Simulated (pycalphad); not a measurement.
Source of the numbers: pycalphad with the COST 507 light-alloy database (1999); pressure 1 atm. The data set is of 1999 and partly superseded. Amounts are mole fractions of atoms.

Task: Give the equilibrium state of Al-2.35Li-12.05Cu (at.%) at 500 K.

Result: fcc, fraction 0.628, with 0.10 Li, 0.07 Cu at.%; ALCULI_TB, fraction 0.286, with 8.0 Li, 32.0 Cu at.%; ALCU_THETA, fraction 0.086, with no Li, 33.3 Cu at.%.

Task: Give the equilibrium state of Al-2.35Li-12.05Cu (at.%) at 850 K.

Result: liquid, fraction 0.928, with 2.4 Li, 12.9 Cu at.%; fcc, fraction 0.072, with 1.4 Li, 1.4 Cu at.%.

Database names, with the compositions (at.%) that they take in these runs: ALCU_THETA: Al 67 Cu 32; ALCULI_TB: Al 60 Cu 32 Li 8. An entry "none" or "no" means that the model of the phase leaves that element out.
